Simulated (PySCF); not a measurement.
Gas-phase reaction: WO2Cl2 + 2 ClO → WOCl4 + O3

Energies from PySCF, thermal terms from the rigid-rotor harmonic-oscillator model, ideal gas at 1 bar. † marks an energy on the PBE0/def2-TZVP geometry and frequencies. Open shells (unrestricted): ClO (multiplicity 2, electronic degeneracy 4); the rest are closed-shell singlets. Spin-orbit splitting is ignored; it lowers the true energy and changes the entropy of ClO. B3LYP is the form with VWN-RPA correlation. W: scalar-relativistic def2 core potential, no spin-orbit coupling. The harmonic model lacks anharmonicity and excited electronic states, which grow with temperature; levels with a mode under 35 cm⁻¹ are left out. Strong static correlation: O3. Soft modes under 120 cm⁻¹ make the harmonic entropy rough for WO2Cl2, WOCl4.

ΔH° and ΔS° at 298 K: B3LYP/def2-TZVP† 25 kJ, -171 J/K; BLYP/def2-TZVP† 2 kJ, -171 J/K; M06-2X/def2-TZVP† 23 kJ, -171 J/K; PBE/def2-TZVP† -46 kJ, -171 J/K; PBE0/def2-QZVP† 3 kJ, -171 J/K.

Task: With the heat capacities included, give log10 K (1 bar) at 600, 1000, 1600, 1800, 2500 K from B3LYP/def2-TZVP†, BLYP/def2-TZVP†, M06-2X/def2-TZVP†, PBE/def2-TZVP†, PBE0/def2-QZVP†.

Result: 
```json
[
 {"T (K)": "600", "B3LYP/def2-TZVP†": "-11.1", "BLYP/def2-TZVP†": "-9.1", "M06-2X/def2-TZVP†": "-10.9", "PBE/def2-TZVP†": "-4.9", "PBE0/def2-QZVP†": "-9.2"},
 {"T (K)": "1000", "B3LYP/def2-TZVP†": "-10.1", "BLYP/def2-TZVP†": "-8.9", "M06-2X/def2-TZVP†": "-10.0", "PBE/def2-TZVP†": "-6.4", "PBE0/def2-QZVP†": "-9.0"},
 {"T (K)": "1600", "B3LYP/def2-TZVP†": "-9.5", "BLYP/def2-TZVP†": "-8.8", "M06-2X/def2-TZVP†": "-9.5", "PBE/def2-TZVP†": "-7.2", "PBE0/def2-QZVP†": "-8.8"},
 {"T (K)": "1800", "B3LYP/def2-TZVP†": "-9.4", "BLYP/def2-TZVP†": "-8.7", "M06-2X/def2-TZVP†": "-9.4", "PBE/def2-TZVP†": "-7.4", "PBE0/def2-QZVP†": "-8.8"},
 {"T (K)": "2500", "B3LYP/def2-TZVP†": "-9.1", "BLYP/def2-TZVP†": "-8.6", "M06-2X/def2-TZVP†": "-9.1", "PBE/def2-TZVP†": "-7.6", "PBE0/def2-QZVP†": "-8.7"}
]
```
